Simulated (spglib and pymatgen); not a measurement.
**Rb3ZnH5: a form to analyse**

The cell below is in an arbitrary setting: basis, origin, orientation and order of atoms are not standard.

```xyz
18
Lattice="3.9224 3.9224 5.8052 0.0000 -7.8448 0.0000 7.8448 0.0000 0.0000" Properties=species:S:1:pos:R:3 pbc="T T T"
H      8.6982     3.1858     5.6943
H      9.6393    -1.6778     3.7687
H      4.7758    -2.6189     5.6943
H      5.7169     2.2446     3.7687
H      8.6982    -4.6590     1.8431
H      4.7758    -2.6189     1.8431
H      2.7357    -6.5413     1.8431
H      6.6581    -0.7366     5.6943
H      6.6581    -0.7366     1.8431
H     10.5805     1.3035     5.6943
Rb     5.7169    -5.6002     0.8661
Rb     4.3064    -0.2673     3.7687
Rb     7.1274    -3.0883     3.7687
Rb     8.2288     0.8341     3.7687
Rb     3.2050    -4.1897     3.7687
Rb     1.7945    -1.6778     0.8661
Zn     1.7945    -5.6002     0.8661
Zn     5.7169    -1.6778     0.8661
```

**Question.** Determine the space group and list the independent atoms.

**Answer.** Tetragonal, point group 4/mmm, Pearson symbol tI36; the primitive cell holds 18 atoms. Sites, in one of the equivalent choices of origin:

Space group I4/mcm (No. 140); a = b = 7.8448 Å, c = 11.6103 Å, α = β = γ = 90.00°

| atom | site | symmetry | x | y | z |
|---|---|---|---|---|---|
| Rb | 8h | m.2m | 0.1798 | 0.3202 | 0.0000 |
| Rb | 4a | 422 | 0.0000 | 0.0000 | 0.2500 |
| Zn | 4b | -42m | 0.0000 | 0.5000 | 0.2500 |
| H | 16l | ..m | 0.3800 | 0.1200 | 0.1659 |
| H | 4c | 4/m.. | 0.0000 | 0.0000 | 0.0000 |

The structure is the DFT-relaxed one (GGA, GGA+U or r2SCAN) of Materials Project entry mp-643651. (spglib and pymatgen; tolerance 0.01 Å.)
